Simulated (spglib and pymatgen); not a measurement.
```yaml
crystal:
  lattice:
    - [4.29510, 0.00000, 0.00000]
    - [-2.14755, 3.71967, 0.00000]
    - [0.00000, 0.00000, 17.33464]
  atoms:
    - { symbol: La, position: [0.00000, 0.00000, 0.60269] }
    - { symbol: La, position: [0.00000, 0.00000, 0.39731] }
    - { symbol: La, position: [0.00000, 0.00000, 0.10269] }
    - { symbol: La, position: [0.00000, 0.00000, 0.89731] }
    - { symbol: Cu, position: [0.66667, 0.33333, 0.00088] }
    - { symbol: Cu, position: [0.33333, 0.66667, 0.99912] }
    - { symbol: Cu, position: [0.33333, 0.66667, 0.50088] }
    - { symbol: Cu, position: [0.66667, 0.33333, 0.49912] }
    - { symbol: I, position: [0.66667, 0.33333, 0.75000] }
    - { symbol: I, position: [0.33333, 0.66667, 0.25000] }
```

Task: Give the reciprocal lattice vectors (with 2π) and the volume of the Brillouin zone.

Result: rows in 1/Å:
```
1.4629  0.8446  0.0000
0.0000  1.6892  0.0000
0.0000  0.0000  0.3625
```

Zone volume 0.8957 Å⁻³.

Task: How many irreducible k-points remain of a Γ-centred 12×12×3 mesh, with time reversal?

Result: 38 of 432.

Structure: Materials Project mp-1207039, relaxed with DFT. By spglib and pymatgen, symprec 0.01 Å.
